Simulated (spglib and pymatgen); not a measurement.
**Li₂Ca in Fd-3m**

Space group Fd-3m, origin choice 1 (No. 227); a = 8.7902 Å, b = 8.7902 Å, c = 8.7902 Å, α = 90.00°, β = 90.00°, γ = 90.00°

```tsv
atom	site	symmetry	x	y	z
Li	16c	.-3m	0.1250	0.1250	0.1250
Ca	8b	-43m	0.5000	0.5000	0.5000
```

In the conventional cell, repeated periodically, the Li atom at (0.1250, 0.1250, 0.1250) of the first cell is replaced by Sc; no atom relaxes.

**Question.** Which space group has the crystal after this change?

**Answer.** Trigonal, point group -3m (order 12, from 48), Pearson symbol hR24. (No energy is implied.) Sites in one of the equivalent settings:

Space group R-3m, hexagonal axes (No. 166); a = 12.4311 Å, b = 12.4311 Å, c = 15.2250 Å, α = 90.00°, β = 90.00°, γ = 120.00°

```json
[
 {"atom": "Li", "site": "18h", "symmetry": ".m", "x": "0.0833", "y": "0.1667", "z": "0.1667"},
 {"atom": "Sc", "site": "3a", "symmetry": "-3m", "x": "0.0000", "y": "0.0000", "z": "0.0000"},
 {"atom": "Li", "site": "18g", "symmetry": ".2", "x": "0.2500", "y": "0.2500", "z": "0.5000"},
 {"atom": "Ca", "site": "18h", "symmetry": ".m", "x": "0.5000", "y": "0.5000", "z": "0.3750"},
 {"atom": "Li", "site": "9e", "symmetry": ".2/m", "x": "0.0000", "y": "0.5000", "z": "0.0000"},
 {"atom": "Ca", "site": "6c", "symmetry": "3m", "x": "0.0000", "y": "0.0000", "z": "0.3750"}
]
```

Coordinates from mp-11644 of the Materials Project (computed, not measured). By spglib and pymatgen, symprec 0.01 Å.
